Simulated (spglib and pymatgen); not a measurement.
TiNF structure problem

Space group Pmmn, origin choice 1 (No. 59); a = 3.0620 Å, b = 3.9644 Å, c = 7.8708 Å, α = 90.00°, β = 90.00°, γ = 90.00°

```
atom  site  symmetry       x       y       z
----  ----  --------  ------  ------  ------
Ti      2b       mm2  0.0000  0.5000  0.1041
N       2a       mm2  0.0000  0.0000  0.0607
F       2a       mm2  0.0000  0.0000  0.7246
```

Q: List the spots of the zero-order Laue zone for the beam along [011].

A: one of each Friedel pair, out to 0.91 1/Å (kinematic intensities, thin crystal, no double diffraction; above 0.5 % of the strongest):

```json
[
 {"hkl": "0 1 -1", "g (1/Å)": "0.282", "d (Å)": "3.541", "I (%)": "92"},
 {"hkl": "1 1 -1", "g (1/Å)": "0.432", "d (Å)": "2.316", "I (%)": "15"},
 {"hkl": "1 -1 1", "g (1/Å)": "0.432", "d (Å)": "2.316", "I (%)": "15"},
 {"hkl": "0 2 -2", "g (1/Å)": "0.565", "d (Å)": "1.770", "I (%)": "0.9"},
 {"hkl": "1 2 -2", "g (1/Å)": "0.652", "d (Å)": "1.533", "I (%)": "56"},
 {"hkl": "1 -2 2", "g (1/Å)": "0.652", "d (Å)": "1.533", "I (%)": "56"},
 {"hkl": "200", "g (1/Å)": "0.653", "d (Å)": "1.531", "I (%)": "100"},
 {"hkl": "2 1 -1", "g (1/Å)": "0.712", "d (Å)": "1.405", "I (%)": "19"},
 {"hkl": "2 -1 1", "g (1/Å)": "0.712", "d (Å)": "1.405", "I (%)": "19"},
 {"hkl": "1 3 -3", "g (1/Å)": "0.908", "d (Å)": "1.101", "I (%)": "7.3"},
 {"hkl": "1 -3 3", "g (1/Å)": "0.908", "d (Å)": "1.101", "I (%)": "7.3"}
]
```

Coordinates from mp-1071956 of the Materials Project (computed, not measured). Worked out with spglib and pymatgen to 0.01 Å.
